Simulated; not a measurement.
Relaxation path of Si(Me)(OMe)3 (multiplicity 3). Method: PBE0/def2-SVP, unrestricted as run.

```xyz
20

C     -2.3660    -1.2715    -0.5130
O     -1.5104    -0.2243    -0.6373
Si     0.0155    -0.0134    -0.0536
C      0.0394     0.0125     1.8045
O      0.6104     1.3424    -0.6838
C      0.0756     2.6738    -0.6454
O      0.8911    -1.2099    -0.6915
C      2.2981    -1.4552    -0.5058
H     -1.9010    -2.1711    -0.9615
H     -2.5881    -1.4222     0.5306
H     -3.2636    -1.0806    -1.0919
H     -0.6812     0.7963     2.2443
H      1.0010     0.2489     2.2362
H     -0.3116    -0.8770     2.2866
H     -0.9037     2.6980    -1.0292
H      0.7145     3.3220    -1.1875
H      0.0033     2.9957     0.3980
H      2.8125    -0.5581    -0.9598
H      2.4959    -2.3164    -1.0851
H      2.5683    -1.4899     0.5451
```
Charge 0, spin multiplicity 3.

Energy above the end point at the optimiser's evaluations (trial steps that it rejected included):

(evaluation, kcal/mol): (1, 102.16); (9, 5.57); (17, 0.91); (25, 0.42); (33, 0.22); (41, 0.12); (48, 0.05); (56, 0.03); (64, 0.01); (72, 0.01); (80, 0.00); (88, 0.00)

Distances along the way (Å):

```tsv
evaluation	H10–H13	Si3–C4
1	4.31	1.86
18	3.49	3.99
35	2.86	4.14
53	2.84	4.16
70	2.81	4.16
88	2.86	4.17
```

Outcome: it ends as a complex of C3H9O3Si + CH3 (closest contact H10···H13 2.9 Å); very flat minimum (lowest mode 17 cm⁻¹; its symmetry is not resolved) (C1). Which piece holds the spin is not read from the run. Distances between the pieces and their soft modes are only loosely converged. At this level the state lies 97.0 kcal/mol above the end found at multiplicity 1. <S²> = 2.01.
